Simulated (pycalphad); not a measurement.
**Effect of Al content in Zr-Al**

Source of the numbers: pycalphad with the COST 507 light-alloy database (1999); pressure 1 atm. The database dates from 1999; later assessments differ in places, in temperatures and in the compounds included. Amounts are mole fractions of atoms. Diffusion is slow at the low end, where real alloys seldom reach equilibrium.

| alloy | liquidus (K) | first solid | solidus (K) | phases at 590 K |
|---|---|---|---|---|
| Zr-3.955Al (wt.%) | ___ | ___ | ___ | ___ |
| Zr-14.63Al (wt.%) | 1728 | AL4ZR5 | 1649 | AL2ZR3 0.50, ALZR2 0.50 |
| Zr-22.06Al (wt.%) | 1788 | AL3ZR2 | 1765 | ALZR 0.80, AL4ZR5 0.20 |

Q: Complete the blanks.

A: 
- Zr-3.955Al (wt.%), liquidus (K): 1963
- Zr-3.955Al (wt.%), first solid: bcc
- Zr-3.955Al (wt.%), solidus (K): 1806
- Zr-3.955Al (wt.%), phases at 590 K: hcp 0.54, ALZR3 0.46

Database names, with the compositions (at.%) that they take in these runs: ALZR3: Zr 75 Al 25; AL4ZR5: Zr 56 Al 44; AL2ZR3: Zr 60 Al 40; ALZR2: Zr 67 Al 33; AL3ZR2: Al 60 Zr 40; ALZR: Zr 50 Al 50.
